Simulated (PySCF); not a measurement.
Gas-phase reaction: 6 GaCl + O₃ ⇌ 3 Ga₂O + 3 Cl₂

Method: PySCF energies plus ideal-gas RRHO corrections (1 bar). † marks an energy on the PBE0/def2-TZVP geometry and frequencies. CCSD(T) freezes the core. All species are closed-shell singlets. B3LYP is the form with VWN-RPA correlation. Ga: all electrons, no relativistic terms. CCSD(T) isn't extrapolated to the basis-set limit; its ΔH°(298 K) is 30.9 kJ in def2-SVP and -21.2 kJ in def2-TZVPP. The harmonic model lacks anharmonicity and excited electronic states, which grow with temperature; levels with a mode under 35 cm⁻¹ are left out. Strong static correlation: O₃. Soft modes under 120 cm⁻¹ make the harmonic entropy rough for Ga₂O. Warning, large T1 diagnostic: O₃ (CCSD(T)/def2-SVP†, CCSD(T)/def2-TZVPP†).

ΔH° and ΔS° at 298 K: B3LYP/def2-TZVP† 7 kJ, -149 J/K; CCSD(T)/def2-SVP† 31 kJ, -149 J/K; CCSD(T)/def2-TZVPP† -21 kJ, -149 J/K.

With the heat capacities included, give log10 K (1 bar) at 500, 600, 800, 1400, 1600 K from B3LYP/def2-TZVP†, CCSD(T)/def2-SVP†, CCSD(T)/def2-TZVPP†.


```
T (K)  B3LYP/def2-TZVP†  CCSD(T)/def2-SVP†  CCSD(T)/def2-TZVPP†
-----  ----------------  -----------------  -------------------
500                -8.4              -10.9                 -5.5
600                -8.2              -10.3                 -5.7
800                -7.9               -9.5                 -6.1
1400               -7.3               -8.2                 -6.3
1600               -7.2               -8.0                 -6.3
```
